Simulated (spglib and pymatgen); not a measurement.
Space group R3m, hexagonal axes (No. 160); a = b = 4.326 Å, c = 21.261 Å, α = β = 90.00°, γ = 120.00°

| atom | site | symmetry | x | y | z |
|---|---|---|---|---|---|
| Sr | 3a | 3m | 0.0000 | 0.0000 | 0.4968 |
| Eu | 3a | 3m | 0.0000 | 0.0000 | 0.0033 |
| Se | 3a | 3m | 0.0000 | 0.0000 | 0.2520 |
| S | 3a | 3m | 0.0000 | 0.0000 | 0.7478 |

Decompose the zone-centre vibrations into irreducible representations and say which are IR or Raman active.

Point group 3m, 4 atoms in the primitive cell, 12 modes. Γ = 4A1 + 4E. Acoustic: A1 + E. IR active: 3A1 + 3E. Raman active: 3A1 + 3E. Silent: none. (Labels as in phonopy's character tables, standard setting.)

Coordinates from mp-1218270 of the Materials Project (computed, not measured). Worked out with spglib and pymatgen to 0.01 Å.
